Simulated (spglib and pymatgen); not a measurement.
Space group Pmmm (No. 47); a = 3.9548 Å, b = 5.6162 Å, c = 7.9539 Å, α = 90.00°, β = 90.00°, γ = 90.00°

```csv
atom,site,symmetry,x,y,z
Sm,2t,mm2,0.5000,0.5000,0.2545
Sm,1c,mmm,0.0000,0.0000,0.5000
Er,1a,mmm,0.0000,0.0000,0.0000
S,1g,mmm,0.0000,0.5000,0.5000
S,2s,mm2,0.5000,0.0000,0.2379
S,1e,mmm,0.0000,0.5000,0.0000
```

Problem. Compute the powder pattern for Ag Kα radiation (λ = 0.560885 Å).

Solution. Simulated powder pattern, Ag Kα, λ = 0.560885 Å (kinematic, ideal powder, no thermal factors, no anomalous dispersion; the 30 strongest lines at most, above 1 %, up to 2θ = 30°):

| 2θ (°) | d (Å) | I/Imax (%) | hkl |
|---|---|---|---|
| 9.91 | 3.246 | 58 | (012) |
| 9.95 | 3.234 | 58 | (110) |
| 11.46 | 2.808 | 50 | (020) |
| 11.48 | 2.804 | 100 | (102) |
| 16.22 | 1.988 | 20 | (004) |
| 16.25 | 1.984 | 79 | (122) |
| 16.31 | 1.977 | 20 | (200) |
| 19.06 | 1.694 | 34 | (114)+(032) |
| 19.08 | 1.692 | 11 | (130) |
| 19.12 | 1.689 | 22 | (212) |
| 19.90 | 1.623 | 22 | (024) |
| 19.98 | 1.617 | 22 | (220) |
| 23.04 | 1.404 | 7.2 | (040) |
| 23.08 | 1.402 | 14 | (204) |
| 25.11 | 1.290 | 5.0 | (016) |
| 25.14 | 1.289 | 9.9 | (134) |
| 25.18 | 1.286 | 9.8 | (232) |
| 25.24 | 1.283 | 4.9 | (310) |
| 25.78 | 1.257 | 9.9 | (106) |
| 25.81 | 1.255 | 20 | (142) |
| 25.84 | 1.254 | 20 | (224) |
| 25.90 | 1.251 | 10.0 | (302) |
| 28.30 | 1.147 | 15 | (126) |
| 28.31 | 1.147 | 7.5 | (044) |
| 28.36 | 1.145 | 7.5 | (240) |
| 28.41 | 1.143 | 15 | (322) |

Structure: Materials Project mp-1219178, relaxed with DFT. By spglib and pymatgen, symprec 0.01 Å.
